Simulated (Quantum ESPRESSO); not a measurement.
Field gradients of AlTlO₂ from the PAW reconstruction of the field gradient on a scalar-relativistic PBE ground state (a modified build of Quantum ESPRESSO, JTH datasets), 22.5 Ha, k-mesh 5×5×5 through Γ:

```yaml
crystal:
  lattice:
    - [0.00000, 4.04272, 4.04272]
    - [4.04272, 0.00000, 4.04272]
    - [4.04272, 4.04272, 0.00000]
  atoms:
    - { symbol: Al, position: [0.25000, 0.25000, 0.25000] }
    - { symbol: Al, position: [0.00000, 0.00000, 0.00000] }
    - { symbol: Tl, position: [0.75000, 0.75000, 0.75000] }
    - { symbol: Tl, position: [0.50000, 0.50000, 0.50000] }
    - { symbol: O, position: [0.12500, 0.12500, 0.12500] }
    - { symbol: O, position: [0.62500, 0.12500, 0.12500] }
    - { symbol: O, position: [0.12500, 0.12500, 0.62500] }
    - { symbol: O, position: [0.12500, 0.62500, 0.12500] }
```
Geometry: a computed entry of the Materials Project; it was not checked against measured cells. It is AlTlO2 in Fd-3m; whether this form has been observed was not checked. Stability against distortions was not tested.

Vzz is the sum of three terms, each taken along its main axis: the smooth valence density, the ions (nucleus and frozen core) with the augmentation charges of all other spheres, and the all-electron minus smooth density in the atom's own sphere. The split hangs on the datasets.  Cores are frozen. Against all-electron runs on small test molecules, this scheme's |Vzz| missed by −2 to +6 % on O.

```tsv
site	smooth valence density	ions and other spheres	own sphere	Vzz (a.u.)
O (atoms 5, 6, 7, 8)	-0.353	0.420	[?]	[?]
```

### Question
What belongs in the gaps?

### Answer

- O (atoms 5, 6, 7, 8), own sphere: 0.150
- O (atoms 5, 6, 7, 8), Vzz (a.u.): 0.217
